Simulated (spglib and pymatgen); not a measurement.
# Mg$_{2}$CoB$_{2}$Ir$_{5}$ in P4/mbm

Space group P4/mbm (No. 127); a = b = 9.4469 Å, c = 2.8966 Å, α = β = γ = 90.00°

| atom | site | symmetry | x | y | z |
|---|---|---|---|---|---|
| Mg | 4g | m.2m | 0.3235 | 0.1765 | 0.0000 |
| Co | 2a | 4/m.. | 0.0000 | 0.0000 | 0.0000 |
| B | 4g | m.2m | 0.1264 | 0.3736 | 0.0000 |
| Ir | 2c | m.mm | 0.0000 | 0.5000 | 0.5000 |
| Ir | 8j | m.. | 0.0706 | 0.2143 | 0.5000 |

**Question.** Describe the stacking of atomic layers parallel to (001) and the surface mesh of an ideal cut.

**Answer.** Surface mesh 9.447 Å × 9.447 Å, angle 90.0°, area 89.24 Å². The stacking repeats (up to a lateral shift) every 2.897 Å. Layers (atoms within 0.1 Å grouped), per mesh:

```
layer  height (Å)       atoms  gap to next (Å)
-----  ----------  ----------  ---------------
1            0.00  B4 Co2 Mg4             1.45
2            1.45        Ir10             1.45
```

The structure is the DFT-relaxed one (GGA, GGA+U or r2SCAN) of Materials Project entry mp-1106047. By spglib and pymatgen, symprec 0.01 Å.
